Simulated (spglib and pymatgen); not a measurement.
## Pb₂OF₂ in P4₂/nmc

Space group P4₂/nmc, origin choice 1 (No. 137); a = 8.2021 Å, b = 8.2021 Å, c = 5.7323 Å, α = 90.00°, β = 90.00°, γ = 90.00°

| atom | site | symmetry | x | y | z |
|---|---|---|---|---|---|
| Pb | 8g | .m. | 0.2761 | 0.0000 | 0.3064 |
| O | 4d | 2mm. | 0.5000 | 0.0000 | 0.0837 |
| F | 8f | ..2 | 0.2124 | 0.2124 | 0.0000 |

Q: Generate every atomic position in the conventional cell.

A: 20 atoms, in fractional coordinates:

```json
[
 {"atom": "Pb", "x": "0.0000", "y": "0.2761", "z": "0.6936"},
 {"atom": "Pb", "x": "0.0000", "y": "0.7239", "z": "0.6936"},
 {"atom": "Pb", "x": "0.2239", "y": "0.5000", "z": "0.1936"},
 {"atom": "Pb", "x": "0.2761", "y": "0.0000", "z": "0.3064"},
 {"atom": "Pb", "x": "0.5000", "y": "0.2239", "z": "0.8064"},
 {"atom": "Pb", "x": "0.5000", "y": "0.7761", "z": "0.8064"},
 {"atom": "Pb", "x": "0.7239", "y": "0.0000", "z": "0.3064"},
 {"atom": "Pb", "x": "0.7761", "y": "0.5000", "z": "0.1936"},
 {"atom": "O", "x": "0.0000", "y": "0.5000", "z": "0.4163"},
 {"atom": "O", "x": "0.0000", "y": "0.5000", "z": "0.9163"},
 {"atom": "O", "x": "0.5000", "y": "0.0000", "z": "0.0837"},
 {"atom": "O", "x": "0.5000", "y": "0.0000", "z": "0.5837"},
 {"atom": "F", "x": "0.2124", "y": "0.2124", "z": "0.0000"},
 {"atom": "F", "x": "0.2124", "y": "0.7876", "z": "0.0000"},
 {"atom": "F", "x": "0.2876", "y": "0.2876", "z": "0.5000"},
 {"atom": "F", "x": "0.2876", "y": "0.7124", "z": "0.5000"},
 {"atom": "F", "x": "0.7124", "y": "0.2876", "z": "0.5000"},
 {"atom": "F", "x": "0.7124", "y": "0.7124", "z": "0.5000"},
 {"atom": "F", "x": "0.7876", "y": "0.2124", "z": "0.0000"},
 {"atom": "F", "x": "0.7876", "y": "0.7876", "z": "0.0000"}
]
```

Structure: Materials Project mp-27355, relaxed with DFT. By spglib and pymatgen, symprec 0.01 Å.
